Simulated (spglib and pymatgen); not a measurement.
The cell below is in an arbitrary setting: basis, origin, orientation and order of atoms are not standard.

```xyz
8
Lattice="4.3935 4.3935 -3.7358 -8.7871 0.0000 7.4717 4.3935 4.3935 3.7358" Properties=species:S:1:pos:R:3 pbc="T T T"
Hg     3.6338     4.4257     0.4719
K     -0.7597     4.4257     7.9436
K     -0.7597     4.4257     4.2077
Sn     3.6338     4.4257     4.2077
Te     5.1748     5.9667    -1.4871
Te     0.7813     7.2783     6.1666
Te     2.0929     5.9667     2.4308
Te     2.0929     2.8847    -1.4871
```

**Question.** Determine the space group and list the independent atoms.

**Answer.** Tetragonal, point group -42m, Pearson symbol tI16; the primitive cell holds 8 atoms. Sites, in one of the equivalent choices of origin:

Space group I-42m (No. 121); a = b = 8.787 Å, c = 7.472 Å, α = β = γ = 90.00°

| atom | site | symmetry | x | y | z |
|---|---|---|---|---|---|
| K | 4c | 222. | 0.0000 | 0.5000 | 0.0000 |
| Sn | 2a | -42m | 0.0000 | 0.0000 | 0.0000 |
| Hg | 2b | -42m | 0.0000 | 0.0000 | 0.5000 |
| Te | 8i | ..m | 0.1754 | 0.1754 | 0.2378 |

Structure: Materials Project mp-1223855, relaxed with DFT. (spglib and pymatgen; tolerance 0.01 Å.)
